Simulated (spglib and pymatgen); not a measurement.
## TbGePt: one structure

The cell below is in an arbitrary setting: basis, origin, orientation and order of atoms are not standard.

```
CELL_PARAMETERS angstrom
      7.04949     0.00000     0.00000
     -7.04949    -4.36942     0.00000
     -7.04949     0.00000    -7.57526
ATOMIC_POSITIONS crystal
  Ge 0.52009 0.98483 0.21907
  Ge 0.57577 0.48483 0.39469
  Ge 0.40015 0.48483 0.71907
  Ge 0.69571 0.98483 0.89469
  Pt 0.17595 0.48483 0.39021
  Pt 0.00929 0.48483 0.72355
  Pt 0.08657 0.98483 0.89021
  Pt 0.91991 0.98483 0.22355
  Tb 0.00651 0.48483 0.01212
  Tb 0.49983 0.98483 0.51212
  Tb 0.59603 0.48483 0.10164
  Tb 0.08935 0.98483 0.60164
```

Problem. Determine the space group and list the independent atoms.

Solution. Orthorhombic, point group mmm, Pearson symbol oP12; the primitive cell holds 12 atoms. Sites, in one of the equivalent choices of origin:

Space group Pnma (No. 62); a = 7.049 Å, b = 4.369 Å, c = 7.575 Å, α = β = γ = 90.00°

| atom | site | symmetry | x | y | z |
|---|---|---|---|---|---|
| Tb | 4c | .m. | 0.4967 | 0.2500 | 0.2052 |
| Ge | 4c | .m. | 0.1900 | 0.7500 | 0.0878 |
| Pt | 4c | .m. | 0.2053 | 0.2500 | 0.9167 |

The structure is the DFT-relaxed one (GGA, GGA+U or r2SCAN) of Materials Project entry mp-22324. (spglib and pymatgen; tolerance 0.01 Å.)
